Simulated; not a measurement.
Cell A: a supercell of 72 sites of AlN (wurtzite, P6₃mc) with Hf on an Al site (4 N at 2.03–2.11 Å); partly filled levels (a metallic host or states in the gap) with PBE; an odd number of electrons; spin state with PBE: net moment 1.0 μB a cell, k-point mesh 3×3×2.
```xyz
72
Lattice="9.3906 0.0000 0.0000 -4.6953 8.1325 0.0000 0.0000 0.0000 10.0361" Properties=species:S:1:pos:R:3 pbc="T T T"
Al     1.5626     0.9011     2.5055
Al    -0.0345     1.7715     5.0275
N      1.5605     0.9117     4.4245
N     -0.0053     1.7933     1.9157
Al     1.5602     0.9070     7.5194
Al    -0.0059     1.7976    10.0450
N      1.5582     0.9051     9.4282
N     -0.0059     1.8106     6.9395
Al    -0.0428     3.5934     2.4879
Al    -1.6165     4.5116     5.0279
N     -0.1197     3.5488     4.4008
N     -1.5828     4.5258     1.9159
Al    -0.0320     3.5997     7.5709
Al    -1.5795     4.5231    10.0451
N     -0.0140     3.6099     9.4818
N     -1.5682     4.5166     6.9399
Al    -1.5716     6.3298     2.5058
Al    -3.1275     7.2341     5.0076
N     -1.5638     6.3230     4.4245
N     -3.1256     7.2353     1.8991
Al    -1.5676     6.3246     7.5195
Al    -3.1282     7.2336    10.0274
N     -1.5704     6.3240     9.4283
N     -3.1287     7.2334     6.9220
Al     4.6892     0.9036     2.5044
Al     3.1450     1.7680     5.0132
N      4.6920     0.9054     4.4165
N      3.1261     1.7813     1.8802
Al     4.7008     0.9103     7.5184
Al     3.1274     1.7912    10.0189
N      4.6981     0.9089     9.4253
N      3.1291     1.8199     6.9284
Al     3.1689     3.5826     2.4213
Hf     1.6469     4.5691     4.9466
N      3.2537     3.5035     4.3076
N      1.5586     4.5180     1.9652
Al     3.1451     3.6212     7.5651
Al     1.5558     4.5163    10.0456
N      3.1296     3.6129     9.4749
N      1.5381     4.5058     7.0525
Al     1.5537     6.3801     2.4212
Al    -0.0299     7.2666     5.0132
N      1.5277     6.4932     4.3071
N     -0.0275     7.2436     1.8802
Al     1.5753     6.3398     7.5648
Al    -0.0183     7.2398    10.0188
N      1.5604     6.3307     9.4745
N      0.0073     7.2269     6.9285
Al     7.8206     0.8935     2.5277
Al     6.2596     1.8103     5.0125
N      7.8147     0.8710     4.4380
N      6.2566     1.8086     1.9278
Al     7.8190     0.9152     7.5369
Al     6.2585     1.8097    10.0478
N      7.8190     0.9152     9.4462
N      6.2597     1.8104     6.9283
Al     6.2462     3.6206     2.5279
Al     4.6599     4.5585     5.0521
N      6.2236     3.6265     4.4382
N      4.7064     4.5297     1.8861
Al     6.2641     3.6085     7.5371
Al     4.7084     4.5262    10.0224
N      6.2641     3.6083     9.4463
N      4.7090     4.5157     6.9726
Al     4.7025     6.3332     2.4902
Al     3.1443     7.1832     5.0518
N      4.7257     6.3466     4.3889
N      3.1426     7.2381     1.8859
Al     4.6974     6.3300     7.5318
Al     3.1406     7.2415    10.0223
N      4.7001     6.3316     9.4378
N      3.1320     7.2473     6.9724
```

Cell B: a supercell of 72 sites of AlN (wurtzite, P6₃mc) with two empty Al sites amid 4 N; Hf on a N site (3 N at 2.62 Å); Al off the lattice sites (4 N at 1.81–1.88 Å); Al off the lattice sites (3 N at 1.94 Å); the closest two of these centres are 0.8 Å apart, the farthest 5.0 Å; an odd number of electrons; spin state with PBE: net moment 1.0 μB a cell, k-point mesh 3×3×2.
```xyz
72
Lattice="9.3906 0.0000 0.0000 -4.6953 8.1325 0.0000 0.0000 0.0000 10.0361" Properties=species:S:1:pos:R:3 pbc="T T T"
Al     1.5717     0.9135     2.5338
Al     0.0081     1.8119     5.0424
N      1.5326     0.8520     4.4423
N     -0.0042     1.8048     1.9531
Al     1.5249     0.8805     7.5745
Al    -0.0171     1.7973    10.0878
N      1.5151     0.8744     9.4670
N     -0.0044     1.8047     6.9571
Al     0.0118     3.6152     2.5338
Al    -1.5651     4.5208     5.0459
N     -0.0610     3.6121     4.4423
N     -1.5651     4.5220     1.9466
Al    -0.0402     3.5912     7.5745
Al    -1.5651     4.5220    10.0893
N     -0.0503     3.5857     9.4670
N     -1.5651     4.5219     6.9558
Al    -1.5651     6.3253     2.5420
Al    -3.1279     7.2276     5.0459
N     -1.5651     6.3253     4.4590
N     -3.1268     7.2269     1.9466
Al    -1.5651     6.3253     7.5573
Al    -3.1268     7.2269    10.0893
N     -1.5651     6.3253     9.4731
N     -3.1269     7.2270     6.9558
Al     4.6888     0.9135     2.5338
Al     3.1302     1.5610     5.2042
N      4.7279     0.8520     4.4423
N      3.1302     1.7945     1.8538
Al     4.7355     0.8805     7.5745
Al     3.1302     1.7115     9.8362
N      4.7453     0.8744     9.4670
N      3.1302     1.7172     7.1132
Al     3.1302     3.6145     1.3872
Al     1.3519     4.6412     5.2042
Hf     3.1302     3.6145     3.7433
N      1.5541     4.5244     1.8538
Al     3.1302     3.6145     6.7039
Al     1.4822     4.5659     9.8362
N      3.1302     3.6145     9.6114
N      1.4872     4.5631     7.1132
Al     1.5704     6.3147     2.5338
Al    -0.0023     7.2276     5.0459
N      1.5367     6.3793     4.4423
N     -0.0034     7.2269     1.9466
Al     1.5652     6.3717     7.5745
Al    -0.0034     7.2269    10.0893
N      1.5648     6.3832     9.4670
N     -0.0033     7.2270     6.9558
Al     7.8255     0.9036     2.5671
Al     6.2523     1.8119     5.0424
N      7.8255     0.9036     4.4668
N      6.2646     1.8048     1.9531
Al     7.8255     0.9036     7.5492
Al     6.2775     1.7973    10.0878
N      7.8255     0.9036     9.4676
N      6.2649     1.8047     6.9571
Al     6.2486     3.6152     2.5338
Al     4.9085     4.6412     5.2042
N      6.3214     3.6121     4.4423
N      4.7063     4.5244     1.8538
Al     6.3006     3.5912     7.5745
Al     4.7782     4.5659     9.8362
N      6.3107     3.5857     9.4670
N      4.7733     4.5631     7.1132
Al     4.6900     6.3147     2.5338
Al     3.1302     7.2196     5.0424
N      4.7238     6.3793     4.4423
N      3.1302     7.2337     1.9531
Al     4.6953     6.3717     7.5745
Al     3.1302     7.2487    10.0878
N      4.6956     6.3832     9.4670
N      3.1302     7.2340     6.9571
```

Cell C: a supercell of 72 sites of AlN (wurtzite, P6₃mc) with one empty N site amid 4 Al; N off the lattice sites (4 Al at 1.84–2.08 Å and 1 Hf at 2.36 Å); Hf off the lattice sites (6 N at 2.21–2.55 Å and 5 Al at 2.42–2.61 Å); the closest two of these centres are 0.8 Å apart, the farthest 2.4 Å; spin state with PBE: run without spin, k-point mesh 3×3×2.
```yaml
crystal:
  lattice:
    - [9.39063, 0.00000, 0.00000]
    - [-4.69532, 8.13253, 0.00000]
    - [0.00000, 0.00000, 10.03608]
  atoms:
    - { symbol: Al, position: [0.22451, 0.11106, 0.22938] }
    - { symbol: Al, position: [0.10510, 0.21342, 0.47181] }
    - { symbol: N, position: [0.22627, 0.10756, 0.43567] }
    - { symbol: N, position: [0.10110, 0.22563, 0.22842] }
    - { symbol: Al, position: [0.20675, 0.07624, 0.70008] }
    - { symbol: Al, position: [0.08960, 0.21950, 0.03989] }
    - { symbol: N, position: [0.21682, 0.12226, 0.02233] }
    - { symbol: N, position: [0.10464, 0.21198, 0.66349] }
    - { symbol: Al, position: [0.22461, 0.45314, 0.25212] }
    - { symbol: Al, position: [0.10566, 0.56415, 0.48928] }
    - { symbol: N, position: [0.22630, 0.45200, 0.45330] }
    - { symbol: N, position: [0.10954, 0.55910, 0.19691] }
    - { symbol: Al, position: [0.21259, 0.44384, 0.67094] }
    - { symbol: Al, position: [0.11180, 0.55735, 0.00522] }
    - { symbol: N, position: [0.22014, 0.43889, 0.98536] }
    - { symbol: N, position: [0.10608, 0.55943, 0.67973] }
    - { symbol: Al, position: [0.22543, 0.78018, 0.24738] }
    - { symbol: Al, position: [0.10804, 0.88160, 0.47874] }
    - { symbol: N, position: [0.22984, 0.78051, 0.43396] }
    - { symbol: N, position: [0.10641, 0.87956, 0.19694] }
    - { symbol: Al, position: [0.22097, 0.77486, 0.74868] }
    - { symbol: Al, position: [0.11228, 0.89600, 0.00268] }
    - { symbol: N, position: [0.22057, 0.77942, 0.93992] }
    - { symbol: N, position: [0.09858, 0.85943, 0.66618] }
    - { symbol: Al, position: [0.55951, 0.11177, 0.25341] }
    - { symbol: Al, position: [0.44867, 0.22456, 0.48974] }
    - { symbol: N, position: [0.55846, 0.11042, 0.44238] }
    - { symbol: N, position: [0.45884, 0.22958, 0.20201] }
    - { symbol: Al, position: [0.55242, 0.11251, 0.75090] }
    - { symbol: Al, position: [0.44861, 0.21921, 0.01325] }
    - { symbol: N, position: [0.55502, 0.11179, 0.94109] }
    - { symbol: N, position: [0.45085, 0.22933, 0.68014] }
    - { symbol: Al, position: [0.56285, 0.44888, 0.25228] }
    - { symbol: Al, position: [0.45681, 0.56301, 0.49248] }
    - { symbol: N, position: [0.56187, 0.44858, 0.43995] }
    - { symbol: N, position: [0.45090, 0.56127, 0.20277] }
    - { symbol: Al, position: [0.57576, 0.45452, 0.73335] }
    - { symbol: Al, position: [0.44964, 0.56764, 0.01453] }
    - { symbol: N, position: [0.55502, 0.44715, 0.93832] }
    - { symbol: N, position: [0.44976, 0.55455, 0.68488] }
    - { symbol: Al, position: [0.55954, 0.78425, 0.25291] }
    - { symbol: Al, position: [0.44590, 0.89061, 0.50175] }
    - { symbol: N, position: [0.55885, 0.78314, 0.44207] }
    - { symbol: N, position: [0.44705, 0.89137, 0.18901] }
    - { symbol: Al, position: [0.55422, 0.77568, 0.75144] }
    - { symbol: Al, position: [0.44379, 0.89061, 0.99884] }
    - { symbol: N, position: [0.55529, 0.77958, 0.94140] }
    - { symbol: N, position: [0.44386, 0.88837, 0.69222] }
    - { symbol: Al, position: [0.87570, 0.10668, 0.25822] }
    - { symbol: Al, position: [0.77693, 0.22263, 0.50489] }
    - { symbol: N, position: [0.87678, 0.10540, 0.44354] }
    - { symbol: N, position: [0.77784, 0.22334, 0.18881] }
    - { symbol: Al, position: [0.89524, 0.11191, 0.75031] }
    - { symbol: Al, position: [0.77673, 0.22361, 0.99865] }
    - { symbol: N, position: [0.88992, 0.11414, 0.94304] }
    - { symbol: N, position: [0.77856, 0.22150, 0.69480] }
    - { symbol: Al, position: [0.88671, 0.44472, 0.24743] }
    - { symbol: Al, position: [0.78260, 0.55860, 0.49751] }
    - { symbol: N, position: [0.88549, 0.44228, 0.43703] }
    - { symbol: N, position: [0.77867, 0.55734, 0.18641] }
    - { symbol: Al, position: [0.89314, 0.44376, 0.75064] }
    - { symbol: Al, position: [0.77889, 0.55764, 0.99711] }
    - { symbol: N, position: [0.89120, 0.44667, 0.94048] }
    - { symbol: N, position: [0.78979, 0.55939, 0.68735] }
    - { symbol: Al, position: [0.88636, 0.77732, 0.24645] }
    - { symbol: Al, position: [0.77795, 0.88872, 0.50407] }
    - { symbol: N, position: [0.88309, 0.77669, 0.43501] }
    - { symbol: N, position: [0.77795, 0.89102, 0.18817] }
    - { symbol: Al, position: [0.89279, 0.77922, 0.74907] }
    - { symbol: Al, position: [0.77940, 0.89115, 0.99791] }
    - { symbol: N, position: [0.89134, 0.78043, 0.93896] }
    - { symbol: N, position: [0.77772, 0.88722, 0.69406] }
    - { symbol: Hf, position: [0.30028, 0.31245, 0.84461] }
```

Computed with an electronic-structure code (plane waves, PAW), the program's default PAW set, cutoff 420 eV. The structures are at rest with PBE, within the held lattices. Neutral cells; Fermi-Dirac smearing of at most 0.05 eV in the solids, energies taken to zero width. Larger cells are relaxed from a start prepared with the learned potential CHGNet, on a coarser mesh till forces fall under 0.03 eV/Å, which some starts already meet. No structure search was made; lower ones may exist. The runs are scalar-relativistic, without spin-orbit coupling. Spin states are those reached from the starting moments, not proven ground states. Values are for these cell sizes. A dispersion term ran beside these levels; it doesn't touch the electrons. Electrons of density maxima off the nuclei are shared among the atoms. Mean over the atoms, with the range where they differ; positive means electrons lost.

Problem. Order them by Bader charge of Hf (e) (highest first) at the level PBE.

Solution. A (1.99), C (0.65), B (-0.86)

The program is a quantum-chemistry and plane-wave code.
